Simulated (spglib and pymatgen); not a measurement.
**MnPbO₃: a form to analyse**

Space group C2/c (No. 15); a = 5.6078 Å, b = 9.6814 Å, c = 13.8559 Å, α = 90.00°, β = 92.10°, γ = 90.00°

```tsv
atom	site	symmetry	x	y	z
Mn	4a	-1	0.0000	0.0000	0.0000
Mn	8f	1	0.0174	0.6630	0.1549
Pb	4e	2	0.0000	0.0107	0.7500
Pb	8f	1	0.0005	0.3299	0.0893
O	4e	2	0.0000	0.5127	0.2500
O	8f	1	0.2777	0.2375	0.2351
O	8f	1	0.0618	0.1680	0.5799
O	8f	1	0.1904	0.0845	0.3995
O	8f	1	0.3031	0.0824	0.0583
```

**Question.** List the spots of the zero-order Laue zone for the beam along [011].

**Answer.** one of each Friedel pair, out to 0.71 1/Å (kinematic intensities, thin crystal, no double diffraction; above 0.5 % of the strongest):

| hkl | g (1/Å) | d (Å) | I (%) |
|---|---|---|---|
| 0 2 -2 | 0.252 | 3.967 | 2.3 |
| 200 | 0.357 | 2.802 | 100 |
| 1 3 -3 | 0.415 | 2.411 | 0.5 |
| 1 -3 3 | 0.421 | 2.373 | 1.1 |
| 2 2 -2 | 0.433 | 2.312 | 19 |
| 2 -2 2 | 0.441 | 2.266 | 6.9 |
| 0 4 -4 | 0.504 | 1.984 | 37 |
| 3 1 -1 | 0.547 | 1.827 | 2.0 |
| 2 4 -4 | 0.612 | 1.635 | 15 |
| 2 -4 4 | 0.624 | 1.603 | 9.8 |
| 3 3 -3 | 0.649 | 1.541 | 0.5 |
| 1 5 -5 | 0.651 | 1.535 | 8.6 |
| 1 -5 5 | 0.659 | 1.518 | 5.3 |
| 400 | 0.714 | 1.401 | 48 |

Coordinates from mp-510672 of the Materials Project (computed, not measured). Worked out with spglib and pymatgen to 0.01 Å.
